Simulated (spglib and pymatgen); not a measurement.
Space group P6₂22 (No. 180); a = 6.503 Å, b = 6.503 Å, c = 8.511 Å, α = 90.00°, β = 90.00°, γ = 120.00°

```
atom  site  symmetry       x       y       z
----  ----  --------  ------  ------  ------
Cs      3d       222  0.5000  0.0000  0.5000
Li      3a       222  0.0000  0.0000  0.0000
H      12k         1  0.3941  0.0882  0.1213
N       6j       ..2  0.2812  0.1406  0.1667
```

The cell is strained by +2 % along [001]; perpendicular directions and fractional coordinates are kept.

Q: Give the symmetry of the changed crystal and its independent sites.

A: Hexagonal, point group 622 (order 12, from 12), Pearson symbol hP24. (No energy is implied.) Sites in one of the equivalent settings:

Space group P6₂22 (No. 180); a = b = 6.503 Å, c = 8.681 Å, α = β = 90.00°, γ = 120.00°

```
atom  site  symmetry       x       y       z
----  ----  --------  ------  ------  ------
Cs      3d       222  0.5000  0.0000  0.5000
Li      3a       222  0.0000  0.0000  0.0000
H      12k         1  0.3941  0.0882  0.1213
N       6j       ..2  0.2812  0.1406  0.1667
```

Structure: Materials Project mp-642740, relaxed with DFT. By spglib and pymatgen, symprec 0.01 Å.
